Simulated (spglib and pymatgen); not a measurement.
CdBr2: a form to analyse

The cell below is in an arbitrary setting: basis, origin, orientation and order of atoms are not standard.

```
CdBr2
1.0
    2.38129    -7.26061     2.30452
   -2.30320     2.24071     2.41926
   -5.16942   -15.96921     9.86924
Br Cd
4 2
Direct
  0.45119   0.77310   0.81130
  0.95119   0.77310   0.80512
  0.45119   0.77310   0.30512
  0.95119   0.77310   0.31130
  0.95119   0.77310   0.05821
  0.45119   0.77310   0.55821
```

Q: Reduce this cell to its standard setting and name the space group.

A: Trigonal, point group -3m, Pearson symbol hR3; the primitive cell holds 3 atoms. Sites, in one of the equivalent choices of origin:

Space group R-3m, hexagonal axes (No. 166); a = b = 4.0222 Å, c = 19.4715 Å, α = β = 90.00°, γ = 120.00°

| atom | site | symmetry | x | y | z |
|---|---|---|---|---|---|
| Cd | 3a | -3m | 0.0000 | 0.0000 | 0.0000 |
| Br | 6c | 3m | 0.0000 | 0.0000 | 0.2531 |

Structure: Materials Project mp-568690, relaxed with DFT. By spglib and pymatgen, symprec 0.01 Å.
